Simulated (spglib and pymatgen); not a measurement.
Space group P2₁/c (No. 14); a = 7.916 Å, b = 8.515 Å, c = 13.756 Å, α = γ = 90.00°, β = 124.59°

```tsv
atom	site	symmetry	x	y	z
Tl	4e	1	0.7176	0.0956	0.2467
Te	2a	-1	0.0000	0.0000	0.0000
I	4e	1	0.2295	0.2961	0.0416
I	4e	1	0.1613	0.9916	0.2538
I	4e	1	0.3537	0.8097	0.0470
```

Task: Describe the stacking of atomic layers parallel to (100) and the surface mesh of an ideal cut.

Result: Surface mesh 8.515 Å × 13.756 Å, angle 90.0°, area 117.13 Å². The stacking repeats (up to a lateral shift) every 6.517 Å. Layers (atoms within 0.1 Å grouped), per mesh:

```tsv
layer	height (Å)	atoms	gap to next (Å)
1	0.00	I2	0.46
2	0.46	Tl2	0.34
3	0.81	I2	0.44
4	1.25	I2	1.05
5	2.31	Te2	1.05
6	3.36	I2	0.44
7	3.80	I2	0.34
8	4.15	Tl2	0.46
9	4.61	I2	1.91
```

Coordinates from mp-31077 of the Materials Project (computed, not measured). Analysis: spglib and pymatgen, 0.01 Å.
